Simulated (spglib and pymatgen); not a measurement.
Space group P2₁/c (No. 14); a = 5.7790 Å, b = 5.8620 Å, c = 9.9988 Å, α = 90.00°, β = 124.91°, γ = 90.00°

```
atom  site  symmetry       x       y       z
----  ----  --------  ------  ------  ------
Sr      4e         1  0.2411  0.0421  0.2502
Yb      2b        -1  0.5000  0.5000  0.5000
Ru      2c        -1  0.0000  0.0000  0.5000
O       4e         1  0.1468  0.2696  0.4573
O       4e         1  0.3063  0.4796  0.2300
O       4e         1  0.7713  0.3063  0.0398
```

Task: List all atoms of the conventional cell.

Result: 20 atoms, in fractional coordinates:

```json
[
 {"atom": "Sr", "x": "0.2411", "y": "0.0421", "z": "0.2502"},
 {"atom": "Sr", "x": "0.2411", "y": "0.4579", "z": "0.7502"},
 {"atom": "Sr", "x": "0.7589", "y": "0.5421", "z": "0.2498"},
 {"atom": "Sr", "x": "0.7589", "y": "0.9579", "z": "0.7498"},
 {"atom": "Yb", "x": "0.5000", "y": "0.0000", "z": "0.0000"},
 {"atom": "Yb", "x": "0.5000", "y": "0.5000", "z": "0.5000"},
 {"atom": "Ru", "x": "0.0000", "y": "0.0000", "z": "0.5000"},
 {"atom": "Ru", "x": "0.0000", "y": "0.5000", "z": "0.0000"},
 {"atom": "O", "x": "0.1468", "y": "0.2304", "z": "0.9573"},
 {"atom": "O", "x": "0.1468", "y": "0.2696", "z": "0.4573"},
 {"atom": "O", "x": "0.8532", "y": "0.7304", "z": "0.5427"},
 {"atom": "O", "x": "0.8532", "y": "0.7696", "z": "0.0427"},
 {"atom": "O", "x": "0.3063", "y": "0.0204", "z": "0.7300"},
 {"atom": "O", "x": "0.3063", "y": "0.4796", "z": "0.2300"},
 {"atom": "O", "x": "0.6937", "y": "0.5204", "z": "0.7700"},
 {"atom": "O", "x": "0.6937", "y": "0.9796", "z": "0.2700"},
 {"atom": "O", "x": "0.2287", "y": "0.6937", "z": "0.9602"},
 {"atom": "O", "x": "0.2287", "y": "0.8063", "z": "0.4602"},
 {"atom": "O", "x": "0.7713", "y": "0.1937", "z": "0.5398"},
 {"atom": "O", "x": "0.7713", "y": "0.3063", "z": "0.0398"}
]
```

Structure: Materials Project mp-555510, relaxed with DFT. Worked out with spglib and pymatgen to 0.01 Å.
